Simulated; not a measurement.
Eight cases of atomisation energy with Al to Br (electronic energies, kcal/mol), geometries: B3LYP-D3(BJ)/def2-TZVP. Functionals by the program in def2-TZVPD; columns hold the difference against the high level (AFQMC by cisd_afqmc): A = CCSD(T)/CBS(cc-pV(Q+d)Z,cc-pV(5+d)Z) + [CCSDT(Q) - CCSD(T)]/cc-pV(D+d)Z + core + X2C; B = CCSD(T)/CBS(cc-pV(T+d)Z,cc-pV(Q+d)Z) + [CCSDT(Q) - CCSD(T)]/cc-pV(D+d)Z + core + X2C; C = CCSD(T)/CBS(cc-pV(T+d)Z,cc-pV(Q+d)Z) + [CCSDT(Q) - CCSD(T)]/cc-pV(T+d)Z + core + X2C; D = CCSD(T)/CBS(cc-pVQZ,cc-pV5Z) + [CCSDT(Q) - CCSD(T)]/cc-pV5Z + [CCSDTQ - CCSDT(Q)]/cc-pVDZ; E = CCSD(T)/CBS(cc-pVQZ,cc-pV5Z) + [CCSDT(Q) - CCSD(T)]/cc-pVTZ + [CCSDTQ - CCSDT(Q)]/cc-pVDZ; F = CCSD(T)/CBS(def2-TZVPP,def2-QZVPP) + [CCSDT(Q) - CCSD(T)]/def2-TZVPP + [CCSDTQ - CCSDT(Q)]/def2-SVP. The cases were drawn at random from those of this class that have a high level and all functionals, leaving out states under which another spin lies or may lie. Left out are anions, K, Ca, elements past Kr, ionisation of Li, Na and Mg, pi-pi* triplets of linear molecules and other triplets made from a closed-shell parent. Runs that doubt their state, and full CI more than 15 mEh from coupled cluster, are set aside; a case stays where another high level and all functionals remain. AFQMC serves as high level only in triple zeta or larger, with a steady walk, a bar under 0.8 kcal/mol and agreement with other high levels or trials where they ran; where none ran, an unstable determinant or (outside 3d species) a high T1 diagnostic also bars it, so strongly correlated cases are thinned. No case was kept or dropped by the size of a functional's miss. Each difference is the functional minus the high level; affinities count positive where energy is released, gaps as the second state minus the first. UHF or UKS for unpaired electrons; spin-orbit terms are left out. Cores are frozen in correlated methods (noble-gas shells, and filled d and f shells in the p block). Rows without X2C or -DK are non-relativistic. CBS(X,Y): correlation extrapolated as X^-3, Hartree-Fock from the larger set (Q,5: extrapolated as (X+1)exp(-9√X)). A bracket is a step between two methods taken in the basis named. Functionals run without relativity, which enters their misses. 'core' is core correlation in cc-pwCVTZ (1s frozen past Ne), 'X2C' scalar relativity in cc-pVTZ-DK, both at CCSD(T). For partners of very few electrons the exact lower level stands in for a higher one. The UHF reference of AsGa ([Ga]=[As], triplet) is spin-contaminated (<S^2> up to 0.08 over the pure value in the sets run). The UHF reference of H3Si2 ([SiH]=[SiH2], doublet) is spin-contaminated (<S^2> up to 0.19 over the pure value in the sets run). The determinant of AsGa ([Ga]=[As], triplet) is a saddle point of the SCF energy; a lower one exists, which strains HF and MP2.

```tsv
case	level	value	PBE	B3LYP	r2SCAN
MgCl2 (SMILES [Cl][Mg][Cl])	F	191.5	-6.2	-12.7	1.6
GaAs (SMILES [Ga]=[As], triplet)	D	41.9	7.6	2.9	6.0
C2H6OS (SMILES CS(C)=O)	B	857.5	15.7	-10.8	1.1
P2H3 (SMILES P[PH], doublet)	C	287.2	4.3	4.2	2.2
SiClF3 (chloro(trifluoro)silane, SMILES F[Si](F)(F)Cl)	A	529.2	-5.8	-22.5	-6.1
C2H4Cl2 (SMILES ClCCCl)	B	671.8	10.8	-11.8	-0.5
HSe2 (SMILES [SeH][Se], doublet)	E	141.0	9.1	0.6	5.3
Si2H3 (SMILES [SiH]=[SiH2], doublet)	C	287.3	-1.6	-1.4	2.3
```

Over these rows, PBE: mean +4.2, mean absolute 7.6, median absolute 6.9, largest +15.7; B3LYP: mean -6.4, mean absolute 8.4, median absolute 7.5, largest -22.5; r2SCAN: mean +1.5, mean absolute 3.1, median absolute 2.2, largest -6.1 kcal/mol. PBE lies above in 5 and below in 3 of the eight.
